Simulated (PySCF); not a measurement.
Gas-phase reaction: 2 CH₄ + 3 C₂H₄ = 2 C₄H₁₀ (isobutane)

Energies from PySCF (xtb for GFN2), thermal terms from the rigid-rotor harmonic-oscillator model, ideal gas at 1 bar. 'Table' is the NASA 1993 thermochemical table (part measured, part estimated). † marks an energy on the PBE0/def2-TZVP geometry and frequencies; other levels use their own. CCSD(T) freezes the core. 6-31G* has spherical d functions here. All species are closed-shell singlets. B3LYP is the form with VWN-RPA correlation. CCSD(T) isn't extrapolated to the basis-set limit.

Levels: a) PBE0/def2-SVP†; b) CCSD(T)/def2-SVP†; c) B3LYP/6-31G*; d) GFN2-xTB; e) BLYP/def2-TZVP†.

Order the levels by the distance of their ΔH°(298 K) from the table for this reaction, closest first.

c (+2 kJ), b (-24 kJ), a (-72 kJ), e (+112 kJ), d (-129 kJ)

The table gives -278 kJ. The order holds for this reaction alone, and for the 1993 entries, some of which have been revised since.
